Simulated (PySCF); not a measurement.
Gas-phase reaction: 2 SiO(OH)₂ ⇌ Si(OH)₄ + SiO₂

Method: PySCF energies plus ideal-gas RRHO corrections (1 bar). † marks an energy on the PBE0/def2-TZVP geometry and frequencies. CCSD(T) freezes the core. All species are closed-shell singlets. SiO(OH)₂: computed as isolated molecules; such fragments, hydroxides, amides, oligomers or adducts are transient or little studied in the gas. CCSD(T) isn't extrapolated to the basis-set limit. Warning, large T1 diagnostic: SiO₂ (CCSD(T)/def2-SVP†, CCSD(T)/def2-TZVPP†).

CCSD(T)/def2-SVP† gives ΔH°(298 K) = -22 kJ.

Task: What do CCSD(T)/def2-TZVPP†, ωB97M-V/def2-TZVP†, PBE0/def2-SVP† give?

Result: CCSD(T)/def2-TZVPP†: -4 kJ; ωB97M-V/def2-TZVP†: 5 kJ; PBE0/def2-SVP†: -8 kJ. For scale, ΔH°(298 K) is -22 kJ at this level, 5 kJ at ωB97M-V/def2-TZVP†, and runs from -23 to 18 kJ over the 20 levels computed.
